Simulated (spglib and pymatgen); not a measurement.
An unreduced description of a crystal follows.

```
CELL_PARAMETERS angstrom
      4.41035     0.00000    -3.21539
      0.00000     4.41035     0.00000
      4.41035    -4.41035     0.00000
ATOMIC_POSITIONS crystal
  H  0.96645 0.19056 0.01452
  H  0.89509 0.26192 0.58588
  Na 0.43077 0.22624 0.05020
  Na 0.43077 0.22624 0.55020
  O  0.66601 0.49100 0.31496
  O  0.19553 0.96148 0.28544
```

**Question.** Find the space group, the conventional cell and the occupied Wyckoff positions.

**Answer.** Tetragonal, point group 4/mmm, Pearson symbol tP6; the primitive cell holds 6 atoms. Sites, in one of the equivalent choices of origin:

Space group P4/nmm, origin choice 1 (No. 129); a = 4.4104 Å, b = 4.4104 Å, c = 3.2154 Å, α = 90.00°, β = 90.00°, γ = 90.00°

```json
[
 {"atom": "Na", "site": "2a", "symmetry": "-4m2", "x": "0.0000", "y": "0.0000", "z": "0.0000"},
 {"atom": "H", "site": "2c", "symmetry": "4mm", "x": "0.5000", "y": "0.0000", "z": "0.4643"},
 {"atom": "O", "site": "2c", "symmetry": "4mm", "x": "0.0000", "y": "0.5000", "z": "0.2352"}
]
```

The structure is the DFT-relaxed one (GGA, GGA+U or r2SCAN) of Materials Project entry mp-1179949. By spglib and pymatgen, symprec 0.01 Å.
